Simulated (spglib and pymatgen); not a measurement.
```cif
data_As2Cu3O8
_chemical_formula_sum 'Cu3 As2 O8'
_space_group_name_H-M_alt 'P-1'
_space_group_IT_number 2
_space_group_name_Hall '-P 1'
_cell_length_a 5.04677
_cell_length_b 5.45009
_cell_length_c 6.36030
_cell_angle_alpha 70.659
_cell_angle_beta 86.526
_cell_angle_gamma 68.433
loop_
_atom_site_label
_atom_site_type_symbol
_atom_site_symmetry_multiplicity
_atom_site_Wyckoff_symbol
_atom_site_fract_x
_atom_site_fract_y
_atom_site_fract_z
_atom_site_occupancy
Cu1 Cu 1 a 0.00000 0.00000 0.00000 1
Cu2 Cu 2 i 0.26331 0.19719 0.32934 1
As1 As 2 i 0.36205 0.35186 0.78066 1
O1 O 2 i 0.37733 0.12813 0.63694 1
O2 O 2 i 0.21797 0.21289 0.02328 1
O3 O 2 i 0.31341 0.64823 0.16369 1
O4 O 2 i 0.14129 0.67571 0.63712 1
```

Compute the powder pattern for Fe Kα radiation (λ = 1.93735 Å).

Simulated powder pattern, Fe Kα, λ = 1.93735 Å (kinematic, ideal powder, no thermal factors, no anomalous dispersion; the 30 strongest lines at most, above 1 %, up to 2θ = 90°):

| 2θ (°) | I/Imax (%) | hkl |
|---|---|---|
| 18.62 | 7.8 | (001) |
| 23.88 | 7.6 | (100) |
| 26.60 | 29 | (110) |
| 28.83 | 9.0 | (111) |
| 36.15 | 100 | (1 1 -1) |
| 37.28 | 92 | (012) |
| 37.76 | 17 | (002) |
| 39.61 | 83 | (1 -1 0) |
| 41.12 | 13 | (112) |
| 42.68 | 55 | (121) |
| 45.64 | 23 | (210) |
| 46.66 | 31 | (102) |
| 47.79 | 16 | (211) |
| 47.82 | 9.0 | (020) |
| 48.17 | 7.8 | (-1 1 2) |
| 48.89 | 9.3 | (200) |
| 51.40 | 15 | (-2 0 1) |
| 57.88 | 22 | (0 -2 1) |
| 60.96 | 9.6 | (-2 0 2) |
| 61.89 | 8.8 | (-1 0 3) |
| 63.52 | 8.1 | (-1 2 2) |
| 70.17 | 12 | (031) |
| 71.60 | 12 | (0 -1 3) |
| 75.24 | 7.3 | (014) |
| 79.42 | 8.9 | (124) |
| 80.76 | 14 | (3 2 -1) |
| 81.07 | 13 | (233) |
| 81.42 | 9.3 | (301) |
| 83.25 | 13 | (2 -1 2) |
| 85.33 | 9.3 | (2 -2 0) |

Coordinates from mp-21209 of the Materials Project (computed, not measured). (spglib and pymatgen; tolerance 0.01 Å.)
